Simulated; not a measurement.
DFT, PBE, plane waves, the program's default PAW files: fcc Al, atoms displaced (Al108), 108 atoms. Basis and mesh were picked for this test and aren't claimed converged.

```yaml
cell: 12.15, 12.15, 12.15 Å; 90, 90, 90°
distance_to_the_nearest_atom: 2.72 to 2.83 Å
task: single point
k mesh: 2×2×2
hamiltonian.xc: pbe
kind_of_files: paw
scf.occupations.method: fermi_dirac
scf.occupations.width: 0.1 eV
output.forces: true
memory maximum (--max-ram): 600GiB
accuracy: medium (default)
basis.precision: auto (default)
basis.xc_grid: 2 (default)
scf.mixing.algorithm: auto (default)
scf.mixing.preconditioner: auto (default)
scf.convergence.dr2_threshold: 1e-06 (default)
k-points after symmetry: 8
bands_at_the_start: 270
electrons: 324
plane waves at Γ: 35033
cutoff (eV): 420
FFT grid: 90×90×90
symmetry_operations: 1
```

Machine: one whole node with four NVIDIA GB200 cards and two Grace (Neoverse V2) sockets of 72 cores, of which 136 in all may be used; each card has its host threads on the socket beside it.

Times are medians of repeated runs, from launch to exit, start-up of the cards included. No other job ran on the node; its own services took about 4 cores, and under one core (or 1.5 %) of those that a run was pinned to. Unless noted, each process is bound to its own block of adjacent cores. The times hold for this build (release build for Arm (Neoverse V2), with CUDA, one process with threads). Scratch files lie in a memory file system.

First run (1 card, 32 host threads, scf.eigensolver.kind = auto (default), scf.eigensolver.mixed_precision = false (default), --projector-tables auto (default), --slots auto (default), scf.lower_state_search = light (default)):

```
── phase timings ───────────────────────
phase                  total
diag                  0.332s
complement_search     0.088s
forces                0.069s
density               0.065s
potential             0.056s
mixing                0.016s
xc_out                0.003s
paw_out               0.002s
energy_assemble       0.001s
fermi                 0.001s
energy                0.000s
hubbard               0.000s
efg                   0.000s
work_function         0.000s
charged_cell          0.000s
Σ                     0.633s
```

Second run:

```
── phase timings ───────────────────────
phase                  total
diag                  3.124s
complement_search     0.109s
density               0.068s
potential             0.061s
forces                0.052s
mixing                0.013s
xc_out                0.004s
paw_out               0.003s
fermi                 0.001s
energy_assemble       0.001s
energy                0.000s
hubbard               0.000s
work_function         0.000s
charged_cell          0.000s
efg                   0.000s
Σ                     3.437s
```

Q: Both blocks come from the same system on the same machine. Which change was made from the first run to the second?
(A) --projector-tables rebuilt
(B) --slots 4
(C) scf.eigensolver.kind = davidson, scf.eigensolver.mixed_precision = true
(D) scf.lower_state_search = off

A: C, scf.eigensolver.kind = davidson, scf.eigensolver.mixed_precision = true. The largest move is in band solves (diag): 0.33 s to 3.1 s. The band solves carry the change: the iterations make 29056 against 44843 applications of H to a band, at 0.011 against 0.07 ms of diag time each. As resolved by the program: band solver band_cg against davidson, real-arithmetic solve true against false. The other changes gave 1.9 s (--projector-tables rebuilt), 1.7 s (--slots 4), 1.7 s (scf.lower_state_search = off), against 4.4 s here and 1.7 s at first.

Keys are those of the program.
